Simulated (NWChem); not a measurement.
System meant: CH6F2Si2; SMILES C(F)(F)[SiH2][SiH3]

NWChem input:

```
start job
memory heap 200 mb stack 900 mb global 1100 mb
geometry units angstroms noautoz
  F     -0.331454     1.391318    -1.418590
  C      0.256466     1.427297    -0.172051
  F     -0.742704     1.640171     0.753769
  Si     1.073631    -0.283006     0.178558
  Si    -0.601448    -1.923353     0.048980
  H      0.916409     2.303747    -0.147517
  H      1.698217    -0.224086     1.529120
  H      2.145735    -0.494513    -0.833103
  H     -1.212881    -1.928072    -1.305886
  H     -0.014955    -3.266324     0.314202
  H     -1.660985    -1.657120     1.056966
end
basis spherical
  F library def2-svp
  C library def2-svp
  Si library def2-svp
  H library def2-svp
end
dft
  xc xpbe96 cpbe96
  iterations 4
  mulliken
end
task dft energy
```

End of the output:

```
    Atom       Charge   Shell Charges
 -----------   ------   -------------------------------------------------------
    1 F    9     9.10   1.98  1.03  0.75  3.21  2.13  0.01
    2 C    6     5.96   1.96  0.64  0.35  1.75  1.04  0.22
    3 F    9     9.10   1.98  1.03  0.75  3.21  2.13  0.01
    4 Si  14    13.73   2.00  1.93  0.71  0.36  5.82  1.38  1.30  0.23
    5 Si  14    13.78   2.00  1.94  0.71  0.37  5.82  1.36  1.41  0.18
    6 H    1     0.99   0.66  0.27  0.07
    7 H    1     1.07   0.63  0.41  0.03
    8 H    1     1.07   0.63  0.41  0.03
    9 H    1     1.06   0.63  0.41  0.03
   10 H    1     1.07   0.63  0.41  0.03
   11 H    1     1.06   0.63  0.41  0.03

 center of mass
 --------------
 x =  -0.05175146 y =   0.14109497 z =   0.00000000

 moments of inertia (a.u.)
 ------------------
        1056.180537117805           0.000009234593           0.000000000000
           0.000009234593         434.898339647992           0.000000000000
           0.000000000000           0.000000000000        1113.087996608724

     Multipole analysis of the density
     ---------------------------------

     L   x y z        total         alpha         beta         nuclear
     -   - - -        -----         -----         ----         -------
     0   0 0 0     -0.000000    -29.000000    -29.000000     58.000000

     1   1 0 0      0.570217      0.285108      0.285108     -0.000000
     1   0 1 0     -0.123970     -0.061985     -0.061985      0.000000
     1   0 0 1      0.000000      0.000000      0.000000      0.000000

     2   2 0 0    -33.871586    -89.127559    -89.127559    144.383532
     2   1 1 0      1.809536     -5.544164     -5.544164     12.897865
     2   1 0 1      0.000000      0.000000      0.000000      0.000000
     2   0 2 0    -33.078740   -249.949434   -249.949434    466.820128
     2   0 1 1     -0.000000     -0.000000     -0.000000      0.000000
     2   0 0 2    -35.306622    -67.882611    -67.882611    100.458601

 ------------------------------------------------------------------------
 dft energy failed                                                                                  0
 ------------------------------------------------------------------------
 ------------------------------------------------------------------------
  current input line :
    27: task dft energy
 ------------------------------------------------------------------------
 ------------------------------------------------------------------------
 This type of error is most commonly associated with calculations not reaching convergence criteria
 ------------------------------------------------------------------------
 For more information see the NWChem manual at https://nwchemgit.github.io

0:dft energy failed:Received an Error in Communication
```

### Question
Find the fault in this run and fix the input.

### Answer
The run did not converge; its last values are not results. Cause: the SCF was allowed too few iterations. This input runs:
```
start job
memory heap 200 mb stack 900 mb global 1100 mb
geometry units angstroms noautoz
  F     -0.331454     1.391318    -1.418590
  C      0.256466     1.427297    -0.172051
  F     -0.742704     1.640171     0.753769
  Si     1.073631    -0.283006     0.178558
  Si    -0.601448    -1.923353     0.048980
  H      0.916409     2.303747    -0.147517
  H      1.698217    -0.224086     1.529120
  H      2.145735    -0.494513    -0.833103
  H     -1.212881    -1.928072    -1.305886
  H     -0.014955    -3.266324     0.314202
  H     -1.660985    -1.657120     1.056966
end
basis spherical
  F library def2-svp
  C library def2-svp
  Si library def2-svp
  H library def2-svp
end
dft
  xc xpbe96 cpbe96
  iterations 150
  mulliken
end
task dft energy
```
It converges to -819.44257 Ha (PBE/def2-SVP).
